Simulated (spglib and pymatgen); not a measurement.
```
La(SiIr)2
1.0
    4.20753     0.00000     0.00000
    0.00000     4.20753     0.00000
    0.00000     0.00000     9.95695
La Si Ir
2 4 4
Cartesian
  0.00000   2.10377   2.55336
  2.10377   0.00000   7.40359
  2.10377   0.00000   1.26941
  0.00000   2.10377   8.68754
  2.10377   2.10377   4.97848
  0.00000   0.00000   4.97848
  2.10377   0.00000   3.72121
  0.00000   2.10377   6.23574
  2.10377   2.10377   0.00000
  0.00000   0.00000   0.00000
```

Question: Give the reciprocal lattice vectors (with 2π) and the volume of the Brillouin zone.

Answer: rows in 1/Å:
```
1.4933  0.0000  0.0000
0.0000  1.4933  0.0000
0.0000  0.0000  0.6310
```

Zone volume 1.407 Å⁻³.

Question: Reduce the Γ-centred 8×8×4 Monkhorst–Pack mesh by symmetry and time reversal: how many points are left?

Answer: 45 of 256.

Structure: Materials Project mp-10152, relaxed with DFT. By spglib and pymatgen, symprec 0.01 Å.
